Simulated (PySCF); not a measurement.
Gas-phase reaction: 3 AlCl₃.H₂O = 3 AlCl + 6 HCl + O₃

Computed with PySCF and rigid-rotor harmonic-oscillator thermochemistry at 1 bar. † marks an energy on the PBE0/def2-TZVP geometry and frequencies. MP2 and CCSD(T) freeze the core. All species are closed-shell singlets. Adducts (AlCl₃.H₂O) have no counterpoise correction, and HF, PBE, BLYP, B3LYP and PBE0 lack dispersion. AlCl₃.H₂O: computed as isolated molecules; such fragments, hydroxides, amides, oligomers or adducts are transient or little studied in the gas. MP2 isn't extrapolated to the basis-set limit; its ΔH°(298 K) is 2315.0 kJ in def2-SVP and 2302.8 kJ in def2-TZVPP. CCSD(T) isn't extrapolated to the basis-set limit; its ΔH°(298 K) is 2218.6 kJ in def2-SVP and 2220.1 kJ in def2-TZVPP. The harmonic model lacks anharmonicity and excited electronic states, which grow with temperature; levels with a mode under 35 cm⁻¹ are left out. Strong static correlation: O₃. Soft modes under 120 cm⁻¹ make the harmonic entropy rough for AlCl₃.H₂O. Warning, large T1 diagnostic: O₃ (CCSD(T)/def2-TZVPP†).

ΔH° and ΔS° at 298 K: CCSD(T)/def2-TZVPP† 2220 kJ, 910 J/K; MP2/def2-TZVPP† 2303 kJ, 910 J/K; PBE/def2-TZVP† 2054 kJ, 910 J/K; PBE0/def2-SVP† 2302 kJ, 910 J/K.

With the heat capacities included, give log10 K (1 bar) at 500, 1000, 1200, 1400, 1600 K from CCSD(T)/def2-TZVPP†, MP2/def2-TZVPP†, PBE/def2-TZVP†, PBE0/def2-SVP†.


```
T (K)  CCSD(T)/def2-TZVPP†  MP2/def2-TZVPP†  PBE/def2-TZVP†  PBE0/def2-SVP†
-----  -------------------  ---------------  --------------  --------------
500                 -184.6           -193.2          -167.2          -193.1
1000                 -69.5            -73.8           -60.8           -73.8
1200                 -50.6            -54.2           -43.3           -54.1
1400                 -37.1            -40.2           -30.9           -40.2
1600                 -27.1            -29.8           -21.6           -29.7
```
